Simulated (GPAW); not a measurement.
Input and output of a self-consistent single point for BaHfO3 (Pm-3m, 5 atoms in the cell) (GPAW).

Computed with PBEsol, GPAW PAW datasets PBEsol (made by gpaw-setup) (plane waves; GPAW 25.7.0).

```xyz
5
Lattice="4.1700 0.0000 0.0000 0.0000 4.1700 0.0000 0.0000 0.0000 4.1700" Properties=species:S:1:pos:R:3 pbc="T T T"
Ba     0.0000     0.0000     0.0000
Hf     2.0850     2.0850     2.0850
O      2.0850     0.0000     2.0850
O      0.0000     2.0850     2.0850
O      2.0850     2.0850     0.0000
```

Reference input (self-consistent single point, DFT PBE, plane waves, GPAW PAW datasets PBE (gpaw-data 1.0.1)): mode = pw; ecut = 950 eV; xc = PBE; kpts = 8 8 8; mesh shift (steps) = 0 0 0; occupations.name = fermi-dirac; occupations.width = 0.01 eV; nbands = -8; convergence.density = 1e-05 e/electron; convergence.energy = 1e-05 eV/electron; convergence.bands = -6; symmetry.symmorphic = false. This run's input differs from it in these lines:

```diff
@@ -16,3 +16,3 @@
 calc = GPAW(mode=PW(950),
-            xc='PBE',
+            xc='PBEsol',
             kpts={'size': (8, 8, 8), 'gamma': True},
```

Its files differ too (potentials: GPAW PAW datasets PBEsol (made by gpaw-setup)).

Output, abridged:

```
     iter     time        total  log10-change:
                         energy   eigst   dens
iter:   1 --:--:--   -47.595294   +0.60
iter:   2 --:--:--   -46.406014   -0.21  -0.94
iter:   3 --:--:--   -43.619135   -0.41  -1.00
iter:   4 --:--:--   -43.566078   -0.87  -1.32
iter:   5 --:--:--   -43.561328   -1.34  -1.47
iter:   6 --:--:--   -43.516988   -1.94  -1.87
iter:   7 --:--:--   -43.517559   -1.84  -2.16
iter:   8 --:--:--   -43.507287   -2.27  -2.29
iter:   9 --:--:--   -43.506853   -2.80  -2.92
iter:  10 --:--:--   -43.507251   -3.57  -3.10
iter:  11 --:--:--   -43.506858c  -2.76  -2.94
iter:  12 --:--:--   -43.506856c  -3.28  -3.90
iter:  13 --:--:--   -43.506854c  -4.79  -4.02
iter:  14 --:--:--   -43.506852c  -5.21  -4.09
iter:  15 --:--:--   -43.506851c  -5.60  -4.13
   [... 4 lines left out ...]
iter:  20 --:--:--   -43.506851c  -6.70  -4.49
iter:  21 --:--:--   -43.506851c  -6.94  -4.71
iter:  22 --:--:--   -43.506851c  -7.17  -4.73
iter:  23 --:--:--   -43.506851c  -6.97  -4.79
iter:  24 --:--:--   -43.506851c  -7.31  -5.15c
iter:  25 --:--:--   -43.506851c  -7.64c -5.15c
Converged after 25 iterations.

Dipole moment: (-0.000000, -0.000000, -0.000000) |e|*Ang

Energy contributions relative to reference atoms: (reference = -637055.004154)

Kinetic:        +44.189174
Potential:      -47.132203
External:        +0.000000
XC:             -41.060437
Entropy (-ST):   -0.000000
Local:           +0.496616
SIC:             +0.000000
--------------------------
Free energy:    -43.506851
Extrapolated:   -43.506851

Showing only first 2 kpts
 Kpt  Band  Eigenvalues  Occupancy
  0    18      7.04723    2.00000
  0    19      7.04723    2.00000
  0    20     10.72158    0.00000
  0    21     10.72158    0.00000

  1    18      6.97882    2.00000
  1    19      6.97882    2.00000
  1    20     10.78762    0.00000
  1    21     11.10767    0.00000

Fermi level: 8.07625

Gap: 3.491 eV
Transition (v -> c):
   [... lines left out ...]
Direct gap: 3.674 eV
   [... lines left out ...]
Energy (eV): -43.506851

Forces in eV/Ang:
  0 Ba    0.00000    0.00000    0.00000
  1 Hf    0.00000    0.00000    0.00000
  2 O     0.00000   -0.00000    0.00000
  3 O    -0.00000    0.00000    0.00000
  4 O     0.00000    0.00000   -0.00000

Stress tensor:
     0.001762    -0.000000     0.000000
    -0.000000     0.001762     0.000000
     0.000000     0.000000     0.001762
Stress (GPa, Voigt): [ 0.2823  0.2823  0.2823  0.      0.     -0.    ]
```

The run converged in 25 iterations. GPAW prints stress with tension positive. Against the reference run the gap on the mesh goes from 3.602 to 3.491 eV.

At such cutoffs GPAW's stress carries a finite-basis (Pulay) error, which enters relaxed cells too; its log prints stress with tension positive.

The starting cell has typed, rounded lattice constants, without a prior relaxation at this level. Spin-orbit coupling is off.

Cost on one core of a shared machine: roughly 3 min.
